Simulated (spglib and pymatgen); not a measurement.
Total pair distribution g(r) of the ideal crystal, all pairs weighted alike, broadened by a Gaussian of σ = 0.08 Å:

(r (Å), g(r)): (3.2, 0.00); (3.3, 0.01); (3.4, 0.58); (3.5, 5.80); (3.6, 12.13); (3.7, 5.32); (3.8, 0.49); (3.9, 0.01); (4.0, 0.00); (4.1, 0.00); (4.2, 0.00); (4.3, 0.00); (4.4, 0.00); (4.5, 0.00); (4.6, 0.00); (4.7, 0.00); (4.8, 0.00); (4.9, 0.18); (5.0, 1.62); (5.1, 3.01); (5.2, 1.17); (5.3, 0.10); (5.4, 0.00); (5.5, 0.00); (5.6, 0.00); (5.7, 0.00); (5.8, 0.00); (5.9, 0.00); (6.0, 0.11)

**Question.** Pick the candidate that matches the pair distribution.
A) LaRh, Cmcm (No. 63), a = 3.9652 Å, b = 11.4845 Å, c = 4.1476 Å, α = β = γ = 90.00°
B) La3In, Pm-3m (No. 221), a = b = c = 5.0923 Å, α = β = γ = 90.00°
C) LaBr2, P6₃/mmc (No. 194), a = b = 4.1369 Å, c = 15.2666 Å, α = β = 90.00°, γ = 120.00°
D) LaAs2, P2₁/c (No. 14), a = 4.2601 Å, b = 6.9821 Å, c = 10.7274 Å, α = γ = 90.00°, β = 106.65°

**Answer.** B, La3In, Pm-3m (No. 221), a = b = c = 5.0923 Å, α = β = γ = 90.00°

Other candidates: LaAs2, DFT-relaxed, Materials Project mp-1102055; LaBr2, DFT-relaxed, Materials Project mp-28572; LaRh, DFT-relaxed, Materials Project mp-1002107.

Structure: Materials Project mp-20909, relaxed with DFT. Worked out with spglib and pymatgen to 0.01 Å.
